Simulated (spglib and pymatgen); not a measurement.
Space group P-42₁m (No. 113); a = 7.566 Å, b = 7.566 Å, c = 4.891 Å, α = 90.00°, β = 90.00°, γ = 90.00°

```tsv
atom	site	symmetry	x	y	z
Sm	4e	..m	0.3410	0.1590	0.5044
Be	4e	..m	0.6338	0.1338	0.0430
Ge	2a	-4..	0.0000	0.0000	0.0000
O	8f	1	0.0793	0.1729	0.7908
O	2c	2.mm	0.5000	0.0000	0.1774
O	4e	..m	0.1417	0.3583	0.2817
```

Q: List all atoms of the conventional cell.

A: 24 atoms, in fractional coordinates:

| atom | x | y | z |
|---|---|---|---|
| Sm | 0.1590 | 0.6590 | 0.4956 |
| Sm | 0.3410 | 0.1590 | 0.5044 |
| Sm | 0.6590 | 0.8410 | 0.5044 |
| Sm | 0.8410 | 0.3410 | 0.4956 |
| Be | 0.1338 | 0.3662 | 0.9570 |
| Be | 0.3662 | 0.8662 | 0.0430 |
| Be | 0.6338 | 0.1338 | 0.0430 |
| Be | 0.8662 | 0.6338 | 0.9570 |
| Ge | 0.0000 | 0.0000 | 0.0000 |
| Ge | 0.5000 | 0.5000 | 0.0000 |
| O | 0.0793 | 0.1729 | 0.7908 |
| O | 0.1729 | 0.9207 | 0.2092 |
| O | 0.3271 | 0.4207 | 0.7908 |
| O | 0.4207 | 0.6729 | 0.2092 |
| O | 0.5793 | 0.3271 | 0.2092 |
| O | 0.6729 | 0.5793 | 0.7908 |
| O | 0.8271 | 0.0793 | 0.2092 |
| O | 0.9207 | 0.8271 | 0.7908 |
| O | 0.0000 | 0.5000 | 0.8226 |
| O | 0.5000 | 0.0000 | 0.1774 |
| O | 0.1417 | 0.3583 | 0.2817 |
| O | 0.3583 | 0.8583 | 0.7183 |
| O | 0.6417 | 0.1417 | 0.7183 |
| O | 0.8583 | 0.6417 | 0.2817 |

The structure is the DFT-relaxed one (GGA, GGA+U or r2SCAN) of Materials Project entry mp-14416. Analysis: spglib and pymatgen, 0.01 Å.
